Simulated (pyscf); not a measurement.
Four-centre exchange: Cl–GeH(Cl)–Cl + chlorine (Cl–Cl) -> Cl–Ge(Cl)(Cl)–Cl + hydrogen chloride (HCl)

Gas phase, singlet surface, charge 0. Bonds broken: Ge2–H5, Cl6–Cl7. Bonds formed: Ge2–Cl6, H5–Cl7. Optimised with ωB97X-D3(BJ)/def2-SVP in PySCF.

Transition state (Å):

```xyz
7

Cl    -0.5811     0.0774     2.2256
Ge    -1.1489    -0.2817     0.2113
Cl    -1.2967    -2.4196     0.0010
Cl    -3.0760     0.4918    -0.2324
H      0.0815    -0.1306    -1.0061
Cl     0.0062     2.1982    -0.5459
Cl     1.1298     0.4687    -1.9634
```

One imaginary mode, 2061i cm⁻¹; descent along it reached the two sides named.

```csv
bond,change,reactant side (Å),saddle,product side
Ge2–H5,breaks,1.519,1.737,3.6
Cl6–Cl7,breaks,2.021,2.503,3.7
Ge2–Cl6,forms,3.5,2.8,2.110
H5–Cl7,forms,3.0,1.541,1.285
```

Electronic energies relative to the separated reactants (eV):

```csv
level,barrier,reaction energy,reverse barrier
ωB97X-D3(BJ)/def2-TZVP,2.95,-2.49,5.44
B3LYP-D3(BJ)/def2-TZVP,2.28,-2.32,4.60
PBE0-D3(BJ)/def2-TZVP,2.46,-2.40,4.85
M06-2X/def2-TZVP,2.89,-2.46,5.35
ωB97M-D3(BJ)/def2-TZVP,2.91,-2.38,5.29
HF/def2-TZVP,4.39,-2.52,6.92
```

With ωB97M-D3(BJ)/def2-TZVP energies and thermal terms (ideal gas, 1 atm, RRHO with modes under 100 cm⁻¹ raised to 100, one conformer, R ln 2 for chiral ones without a mode under 150 cm⁻¹), in eV:

```json
[
 {"T (K)": "298", "ΔH‡": "2.81", "ΔG‡": "3.22", "ΔH": "-2.38", "ΔG": "-2.33"},
 {"T (K)": "600", "ΔH‡": "2.85", "ΔG‡": "3.61", "ΔH": "-2.36", "ΔG": "-2.28"},
 {"T (K)": "900", "ΔH‡": "2.88", "ΔG‡": "3.99", "ΔH": "-2.36", "ΔG": "-2.24"},
 {"T (K)": "1200", "ΔH‡": "2.91", "ΔG‡": "4.35", "ΔH": "-2.36", "ΔG": "-2.21"}
]
```

From the product side, Cl• + Cl–Ge•(Cl)–Cl + HCl lies, by one bond made or cut, 1.35 eV under this saddle at ωB97M-D3(BJ). The same reactants have a lower exit, to Cl• + Cl• + Cl–GeH(Cl)–Cl (no saddle counted: cutting one bond costs +2.55 eV at ωB97M-D3(BJ), against +2.91 eV here). This is the saddle that the search found; another between the same sides may lie lower. A restricted solution here is unstable towards spin polarisation, so biradical character is likely and single-reference numbers are less safe. Elements up to Kr have no core potential and no relativistic terms here.
